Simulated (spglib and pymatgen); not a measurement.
**Si$_{2}$Ru in Cmce**

Space group Cmce (No. 64); a = 10.1422 Å, b = 8.0731 Å, c = 8.1772 Å, α = β = γ = 90.00°

| atom | site | symmetry | x | y | z |
|---|---|---|---|---|---|
| Si | 16g | 1 | 0.1276 | 0.2772 | 0.0561 |
| Si | 16g | 1 | 0.1269 | 0.0508 | 0.2752 |
| Ru | 8d | 2.. | 0.2150 | 0.0000 | 0.0000 |
| Ru | 8f | m.. | 0.0000 | 0.3113 | 0.3173 |

**Question.** Decompose the zone-centre vibrations into irreducible representations and say which are IR or Raman active.

**Answer.** Point group mmm, 24 atoms in the primitive cell, 72 modes. Γ = 9Ag + 9B1g + 9B2g + 9B3g + 8Au + 10B1u + 10B2u + 8B3u. Acoustic: B1u + B2u + B3u. IR active: 9B1u + 9B2u + 7B3u. Raman active: 9Ag + 9B1g + 9B2g + 9B3g. Silent: 8Au. (Labels as in phonopy's character tables, standard setting.)

Coordinates from mp-569815 of the Materials Project (computed, not measured). (spglib and pymatgen; tolerance 0.01 Å.)
